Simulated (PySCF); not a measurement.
Gas-phase reaction: 2 C₂H₆ + O₂ ⇌ 2 HCHO (formaldehyde) + 2 CH₄

Energies from PySCF, thermal terms from the rigid-rotor harmonic-oscillator model, ideal gas at 1 bar. Table values come from the NASA 1993 polynomials. † marks an energy on the PBE0/def2-TZVP geometry and frequencies. Open shells (unrestricted): O₂ (multiplicity 3); the rest are closed-shell singlets.

ωB97M-V/def2-TZVP† gives ΔH°(298 K) = -184.1 kJ.

What does HF/def2-TZVP† give, and where does the table lie?

HF/def2-TZVP†: -163.5 kJ. Table: -198.7 kJ.
